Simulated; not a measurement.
The structure below was handed to an optimiser as a first guess. [Al(Me)2(OH)]+, ligands placed rigidly round Al1: trigonal pyramidal.

```xyz
11

Al    -0.1957    -0.3354     1.0883
C      1.4999    -0.3354     0.0287
H      2.2182     0.3836     0.4302
H      1.3517    -0.0853    -1.0232
H      1.9934    -1.3106     0.0668
C     -1.0432     1.1325     0.0292
H     -0.4352     1.3996    -0.8385
H     -1.1374     2.0434     0.6262
H     -2.0397     0.8820    -0.3373
O     -0.8942    -1.5452     0.2154
H     -1.3178    -2.2293    -0.2858
```
Charge +1, spin multiplicity 2.

Problem. Describe the outcome of relaxing it with PBE0/def2-TZVP, unrestricted.

Solution. After 69 energy evaluations the energy has fallen by 42.3 kcal/mol and the intended bonds are there, in a shape that is planar with angles of 105°, 117° and 137°. The end point (Cs): minimum.

Final geometry:
```xyz
11

Al    -0.3601    -0.4765    -0.0147
C      1.7170    -0.2670    -0.0272
H      1.9988     0.7799    -0.0040
H      1.9030    -0.7934    -0.9667
H      1.9214    -0.8388     0.8814
C     -1.0752     1.3765     0.0625
H     -0.7510     1.9132    -0.8284
H     -0.7230     1.8503     0.9779
H     -2.1532     1.1833     0.0725
O     -0.9554    -1.9819    -0.0663
H     -1.5222    -2.7458    -0.0869
```

At the end point <S²> = 0.76. Bonds are judged by distance (1.2 times the sum of covalent radii, 1.32 for bridging hydrogen, 1.5 where pieces are held stiffly; atoms across a flat four-ring of two O, N, S or halogen bridges, and doubly bridged s-block atoms, are not joined).
